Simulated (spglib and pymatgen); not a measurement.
```cif
data_Co4Ni4Y4
_chemical_formula_sum 'Y4 Co4 Ni4'
_space_group_name_H-M_alt 'Imma'
_space_group_IT_number 74
_space_group_name_Hall '-I 2b 2'
_cell_length_a 5.02839
_cell_length_b 5.05829
_cell_length_c 7.18773
_cell_angle_alpha 90.000
_cell_angle_beta 90.000
_cell_angle_gamma 90.000
loop_
_space_group_symop_operation_xyz
  'x, y, z'
  '-x, -y, -z'
  '-x, -y+1/2, z'
  'x, y+1/2, -z'
  'x, -y, -z'
  '-x, y, z'
  '-x, y+1/2, -z'
  'x, -y+1/2, z'
  'x+1/2, y+1/2, z+1/2'
  '-x+1/2, -y+1/2, -z+1/2'
  '-x+1/2, -y, z+1/2'
  'x+1/2, y, -z+1/2'
  'x+1/2, -y+1/2, -z+1/2'
  '-x+1/2, y+1/2, z+1/2'
  '-x+1/2, y, -z+1/2'
  'x+1/2, -y, z+1/2'
loop_
_atom_site_label
_atom_site_type_symbol
_atom_site_symmetry_multiplicity
_atom_site_Wyckoff_symbol
_atom_site_fract_x
_atom_site_fract_y
_atom_site_fract_z
_atom_site_occupancy
Y1 Y 4 e 0.00000 0.75000 0.12399 1
Co1 Co 4 c 0.25000 0.25000 0.25000 1
Ni1 Ni 4 b 0.00000 0.00000 0.50000 1
```

Problem. How many optical modes are there at Γ, of which symmetry, and which show in IR and Raman spectra?

Solution. Point group mmm, 6 atoms in the primitive cell, 18 modes. Γ = Ag + B2g + B3g + 2Au + 5B1u + 4B2u + 4B3u. Acoustic: B1u + B2u + B3u. IR active: 4B1u + 3B2u + 3B3u. Raman active: Ag + B2g + B3g. Silent: 2Au. (Labels as in phonopy's character tables, standard setting.)

Coordinates from mp-1215957 of the Materials Project (computed, not measured). Worked out with spglib and pymatgen to 0.01 Å.
